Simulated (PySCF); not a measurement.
AlF, SMILES [F][Al] (connectivity only; charge and spin as stated), neutral, multiplicity 1. Atoms are numbered in the order given.

```xyz
2

Al     0.0000     0.0000    -0.6813
F      0.0000     0.0000     0.9840
```

Geometry optimised at PBE0-D3(BJ)/def2-TZVPD.

Two levels are set side by side: PBE/pcSseg-2 (PySCF) and B3LYP/pcSseg-2 (PySCF). GIAO shifts against CFCl3 (¹⁹F) at the same level; non-relativistic, no solvent, atoms listed together averaged. Differences are taken from unrounded values.

```csv
quantity,PBE
δ(¹⁹F) of F2 (ppm),-11.3
```

Q: These are the PBE values. What does B3LYP give? (An estimate is asked for; the answer gives what the named calculation found.)

A: 
```
quantity            B3LYP  PBE minus B3LYP
------------------  -----  ---------------
δ(¹⁹F) of F2 (ppm)   -6.9             -4.4
```

Rough cost on one machine, each run with all the roots and properties that it gave: B3LYP against PBE within a factor of 2.
